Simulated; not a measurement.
This cell was written in a non-standard basis with a shifted origin.

```
AlP
1.0
   -5.06875    -5.06875    -5.06875
    0.00000     0.00000     5.06875
   -2.53438     0.00000    -2.53438
Al P
2 2
Direct
  0.34235   0.97171   0.31644
  0.84235   0.47171   0.31644
  0.84235   0.97171   0.31644
  0.34235   0.47171   0.31644
```

### Question
Find the space group, the conventional cell and the occupied Wyckoff positions.

### Answer
Cubic, point group m-3m, Pearson symbol cF8, rock salt structure; the primitive cell holds 2 atoms. Sites, in one of the equivalent choices of origin:

Space group Fm-3m (No. 225); a = 5.0688 Å, b = 5.0688 Å, c = 5.0688 Å, α = 90.00°, β = 90.00°, γ = 90.00°

```csv
atom,site,symmetry,x,y,z
P,4a,m-3m,0.0000,0.0000,0.0000
Al,4b,m-3m,0.5000,0.5000,0.5000
```

Cell and atoms are relaxed ones (PBE, not spin-polarised, no dispersion term). These elements were put into this structure type; it need not be a real phase. Analysis: spglib and pymatgen, 0.01 Å.
